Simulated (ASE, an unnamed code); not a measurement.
# What went wrong? Pnma (COD entry) KPO2F2, displaced supercell (48 atoms)

Program: the unnamed code. The cell: 8 K, 8 P, 16 O and 16 F.

Input file input.yaml:

```yaml
crystal:
  lattice:
    - [8.039, 0.0, 0.0]
    - [0.0, 12.41, 0.0]
    - [0.0, 0.0, 7.635]
  atoms:
    - { symbol: K, position: [0.15121, 0.12687, 0.15233] }
    - { symbol: K, position: [0.36102, 0.37768, 0.64627] }
    - { symbol: K, position: [0.84551, 0.37597, 0.85911] }
    - { symbol: K, position: [0.65087, 0.12158, 0.35455] }
    - { symbol: P, position: [0.09034, 0.12524, 0.6907] }
    - { symbol: P, position: [0.40916, 0.37426, 0.1871] }
    - { symbol: P, position: [0.91003, 0.37327, 0.30604] }
    - { symbol: P, position: [0.58922, 0.12483, 0.80977] }
    - { symbol: O, position: [0.09834, 0.02558, 0.77894] }
    - { symbol: O, position: [0.40215, 0.47838, 0.28342] }
    - { symbol: O, position: [0.90081, 0.2699, 0.21688] }
    - { symbol: O, position: [0.59973, 0.22744, 0.72068] }
    - { symbol: O, position: [0.90492, 0.48035, 0.21697] }
    - { symbol: O, position: [0.6063, 0.02037, 0.71858] }
    - { symbol: O, position: [0.09766, 0.2282, 0.7812] }
    - { symbol: O, position: [0.40792, 0.27331, 0.28275] }
    - { symbol: F, position: [0.94913, 0.12317, 0.56444] }
    - { symbol: F, position: [0.55884, 0.3786, 0.06267] }
    [... 24 atom lines left out ...]
    - { symbol: F, position: [0.06009, 0.87114, 0.42912] }
    - { symbol: F, position: [0.43491, 0.6269, 0.93846] }
    - { symbol: F, position: [0.22824, 0.62242, 0.54793] }
    - { symbol: F, position: [0.26953, 0.87974, 0.03889] }
    - { symbol: F, position: [0.77648, 0.8763, 0.45636] }
    - { symbol: F, position: [0.72835, 0.62585, 0.95429] }
kpoints:
  mp_grid: { grid: [1, 1, 1] }
hamiltonian:
  xc: pbe
scf:
  occupations: { method: fixed }
  eigensolver:
    kind:
      support_functions: { accuracy: low, density_matrix: { truncated: {} } }
  max_iter: 50
output:
  forces: true
  eigenvalues: true
  populations: true
```

Command:

```
dft run input.yaml --threads 4 --pin off --max-ram 8192MiB --backend cpu --events-out ev --progress --plain --runs-dir out
```

Log:

```text
Error: 2 input errors — fix all and re-run
  1. scf.eigensolver.kind.support_functions.density_matrix.truncated with output.eigenvalues: true / output.band_residual_tolerance — output.eigenvalues: true solves for levels over bands that are not computed with a truncated density matrix; leave output.eigenvalues out, or use density_matrix: full
  2. scf.eigensolver.kind.support_functions.density_matrix.truncated with output.populations / output.dos.projected / output.hubbard — populations and occupation matrices are of bands that are not computed with a truncated density matrix; use density_matrix: full
```

It took 0.02 s on 4 threads of Arm Neoverse V2, shared host; peak memory 0.032 GiB.

Q: Name the fault and the fix.

Levels asked of a truncated density matrix: support_functions.accuracy = "low" and support_functions.density_matrix.truncated = {}.

The fix is to ask for no levels or populations, or keep the full density matrix.

The program refused it before any cycle.

[Logs are printed without paths, hosts, clocks, repeated set-up lines and the standing remarks that a program may print on its own settings, such as how far it seeks lower states.]

[Hosts, paths, dates, database ids (printed as entryN), source tags and the programs' standing remarks are cut or masked in the printed files.]
